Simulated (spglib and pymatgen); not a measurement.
Space group Fm-3m (No. 225); a = b = c = 11.3712 Å, α = β = γ = 90.00°

```json
[
 {"atom": "Cs", "site": "8c", "symmetry": "-43m", "x": "0.2500", "y": "0.2500", "z": "0.2500"},
 {"atom": "Li", "site": "4b", "symmetry": "m-3m", "x": "0.5000", "y": "0.5000", "z": "0.5000"},
 {"atom": "Nd", "site": "4a", "symmetry": "m-3m", "x": "0.0000", "y": "0.0000", "z": "0.0000"},
 {"atom": "Br", "site": "24e", "symmetry": "4m.m", "x": "0.0000", "y": "0.0000", "z": "0.2543"}
]
```

List the spots of the zero-order Laue zone for the beam along [110].

one of each Friedel pair, out to 0.43 1/Å (kinematic intensities, thin crystal, no double diffraction; above 0.5 % of the strongest):

| hkl | g (1/Å) | d (Å) | I (%) |
|---|---|---|---|
| 1 -1 1 | 0.152 | 6.565 | 3.3 |
| 1 -1 -1 | 0.152 | 6.565 | 3.3 |
| 002 | 0.176 | 5.686 | 0.6 |
| 2 -2 0 | 0.249 | 4.020 | 13 |
| 1 -1 3 | 0.292 | 3.429 | 2.2 |
| 1 -1 -3 | 0.292 | 3.429 | 2.2 |
| 2 -2 2 | 0.305 | 3.283 | 53 |
| 2 -2 -2 | 0.305 | 3.283 | 53 |
| 004 | 0.352 | 2.843 | 100 |
| 3 -3 1 | 0.383 | 2.609 | 2.1 |
| 3 -3 -1 | 0.383 | 2.609 | 2.1 |
| 2 -2 4 | 0.431 | 2.321 | 4.9 |
| 2 -2 -4 | 0.431 | 2.321 | 4.9 |

Coordinates from mp-1111845 of the Materials Project (computed, not measured). Worked out with spglib and pymatgen to 0.01 Å.
